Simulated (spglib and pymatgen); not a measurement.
Tb2Ga8Co: a form to analyse

```cif
data_CoGa8Tb2
_chemical_formula_sum 'Tb2 Ga8 Co1'
_space_group_name_H-M_alt 'P4/mmm'
_space_group_IT_number 123
_space_group_name_Hall '-P 4 2'
_cell_length_a 4.19818
_cell_length_b 4.19818
_cell_length_c 11.05348
_cell_angle_alpha 90.000
_cell_angle_beta 90.000
_cell_angle_gamma 90.000
loop_
_atom_site_label
_atom_site_type_symbol
_atom_site_symmetry_multiplicity
_atom_site_Wyckoff_symbol
_atom_site_fract_x
_atom_site_fract_y
_atom_site_fract_z
_atom_site_occupancy
Tb1 Tb 2 g 0.00000 0.00000 0.30503 1
Ga1 Ga 4 i 0.00000 0.50000 0.11467 1
Ga2 Ga 2 e 0.00000 0.50000 0.50000 1
Ga3 Ga 2 h 0.50000 0.50000 0.30483 1
Co1 Co 1 a 0.00000 0.00000 0.00000 1
```

Task: Which lines does a powder of this crystal give with Cu Kα radiation (λ = 1.54184 Å)?

Result: Simulated powder pattern, Cu Kα, λ = 1.54184 Å (kinematic, ideal powder, no thermal factors, no anomalous dispersion; the 30 strongest lines at most, above 1 %, up to 2θ = 90°):

| 2θ (°) | d (Å) | I/Imax (%) | hkl |
|---|---|---|---|
| 16.04 | 5.527 | 4.2 | (002) |
| 21.16 | 4.198 | 21 | (100) |
| 24.15 | 3.684 | 3.2 | (003) |
| 26.67 | 3.343 | 2.0 | (102) |
| 31.20 | 2.867 | 8.7 | (111) |
| 32.33 | 2.769 | 12 | (103) |
| 34.29 | 2.615 | 55 | (112) |
| 38.96 | 2.312 | 100 | (113) |
| 40.82 | 2.211 | 24 | (005) |
| 43.09 | 2.099 | 59 | (200) |
| 44.81 | 2.023 | 9.2 | (114) |
| 48.49 | 1.877 | 4.9 | (210) |
| 49.48 | 1.842 | 2.1 | (006) |
| 50.01 | 1.824 | 1.9 | (203) |
| 54.88 | 1.673 | 5.4 | (213) |
| 59.01 | 1.565 | 3.0 | (116) |
| 60.86 | 1.522 | 29 | (205) |
| 62.58 | 1.484 | 19 | (220) |
| 67.14 | 1.394 | 5.8 | (117) |
| 67.67 | 1.385 | 3.2 | (206) |
| 71.59 | 1.318 | 1.6 | (311) |
| 73.34 | 1.291 | 12 | (312) |
| 75.31 | 1.262 | 2.4 | (207) |
| 75.97 | 1.253 | 14 | (118) |
| 76.23 | 1.249 | 26 | (313) |
| 77.45 | 1.232 | 14 | (225) |
| 80.22 | 1.197 | 3.1 | (314) |
| 83.67 | 1.156 | 1.8 | (226) |
| 87.95 | 1.110 | 1.5 | (323) |
| 88.44 | 1.105 | 2.6 | (0 0 10) |

The structure is the DFT-relaxed one (GGA, GGA+U or r2SCAN) of Materials Project entry mp-1095624. By spglib and pymatgen, symprec 0.01 Å.
